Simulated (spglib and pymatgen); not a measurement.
Film: Tb5Tl3, I4/mcm (No. 140), a = b = 12.2140 Å, c = 6.2292 Å, α = β = γ = 90.00°.

Substrate: MgO, Fm-3m (No. 225), a = b = c = 4.1940 Å, α = β = γ = 90.00°; face (111).

Task: How well do low-index faces of Tb5Tl3 match MgO (111)? Give a small common cell within about 3 % in length and 1 % in angle.

Result: This is not unique; one that fits is lattice matching after Zur and McGill, cells up to 250 Å², about 3 % in length and 1 % in angle, strain as put on the film; geometry alone, chemistry at the interface ignored.

| film face | film meshes | substrate meshes | area (Å²) | side 1 (Å) | side 2 (Å) | angle (°) | strain 1 (%) | strain 2 (%) |
|---|---|---|---|---|---|---|---|---|
| (001) | none | – | – | – | – | – | – | – |
| (100) | none | – | – | – | – | – | – | – |
| (110) | 4 | 29 | 220.9 | 12.93 | 18.04 | 71.3 | +1.6 | +1.3 |
| (101) | none | – | – | – | – | – | – | – |

MgO: The structure is the DFT-relaxed one (GGA, GGA+U or r2SCAN) of Materials Project entry mp-1265.

Structure: Materials Project mp-1188772, relaxed with DFT. Worked out with spglib and pymatgen to 0.01 Å.
